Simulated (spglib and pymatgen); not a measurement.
```
Tm3Os
1.0
    7.29878     0.00000     0.00000
    0.00000     8.84045     0.00000
    0.00000     0.00000     6.20605
Tm Os
12 4
Cartesian
  0.29334   2.21011   3.88579
  7.00544   6.63034   2.32026
  3.35605   6.63034   0.78277
  3.94273   2.21011   5.42328
  1.26575   0.55067   1.04274
  6.03303   8.28978   5.16331
  2.38364   8.28978   4.14577
  4.91514   0.55067   2.06028
  4.91514   3.86955   2.06028
  2.38364   4.97090   4.14577
  6.03303   4.97090   5.16331
  1.26575   3.86955   1.04274
  2.79317   2.21011   2.88494
  4.50561   6.63034   3.32111
  0.85622   6.63034   5.98797
  6.44256   2.21011   0.21808
```

Q: Give the reciprocal lattice vectors (with 2π) and the volume of the Brillouin zone.

A: rows in 1/Å:
```
0.8609  0.0000  0.0000
0.0000  0.7107  0.0000
0.0000  0.0000  1.0124
```

Zone volume 0.6194 Å⁻³.

Q: Reduce the Γ-centred 5×4×6 Monkhorst–Pack mesh by symmetry and time reversal: how many points are left?

A: 36 of 120.

Coordinates from mp-1207975 of the Materials Project (computed, not measured). Worked out with spglib and pymatgen to 0.01 Å.
